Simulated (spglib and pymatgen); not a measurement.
# Co₂(GeSe)₃ in R-3

```cif
data_Co24Ge36Se36
_chemical_formula_sum 'Co24 Ge36 Se36'
_space_group_name_H-M_alt 'R-3 :H'
_space_group_IT_number 148
_space_group_name_Hall '-R 3'
_cell_length_a 11.71468
_cell_length_b 11.71468
_cell_length_c 14.37347
_cell_angle_alpha 90.000
_cell_angle_beta 90.000
_cell_angle_gamma 120.000
loop_
_atom_site_label
_atom_site_type_symbol
_atom_site_symmetry_multiplicity
_atom_site_Wyckoff_symbol
_atom_site_fract_x
_atom_site_fract_y
_atom_site_fract_z
_atom_site_occupancy
Co1 Co 6 c 0.00000 0.00000 0.24978 1
Co2 Co 18 f 0.16679 0.33265 0.08513 1
Ge1 Ge 18 f 0.27179 0.21401 0.05679 1
Ge2 Ge 18 f 0.16309 0.16721 0.33934 1
Se1 Se 18 f 0.18012 0.01846 0.16531 1
Se2 Se 18 f 0.05427 0.45305 0.10058 1
```

Problem. What layers does a cut along (001) meet, and what is the surface unit cell?

Solution. Surface mesh 11.715 Å × 11.715 Å, angle 120.0°, area 118.85 Å². The stacking repeats (up to a lateral shift) every 4.791 Å. Layers (atoms within 0.1 Å grouped), per mesh:

```json
[
 {"layer": "1", "height (Å)": "0.00", "atoms": "Se3", "gap to next (Å)": "0.23"},
 {"layer": "2", "height (Å)": "0.23", "atoms": "Co4", "gap to next (Å)": "0.40"},
 {"layer": "3", "height (Å)": "0.63", "atoms": "Ge3", "gap to next (Å)": "0.73"},
 {"layer": "4", "height (Å)": "1.36", "atoms": "Ge3", "gap to next (Å)": "0.17"},
 {"layer": "5", "height (Å)": "1.53", "atoms": "Ge3", "gap to next (Å)": "0.73"},
 {"layer": "6", "height (Å)": "2.26", "atoms": "Ge3", "gap to next (Å)": "0.40"},
 {"layer": "7", "height (Å)": "2.66", "atoms": "Co4", "gap to next (Å)": "0.23"},
 {"layer": "8", "height (Å)": "2.89", "atoms": "Se3", "gap to next (Å)": "0.95"},
 {"layer": "9", "height (Å)": "3.84", "atoms": "Se6", "gap to next (Å)": "0.95"}
]
```

The structure is the DFT-relaxed one (GGA, GGA+U or r2SCAN) of Materials Project entry mp-5094. (spglib and pymatgen; tolerance 0.01 Å.)
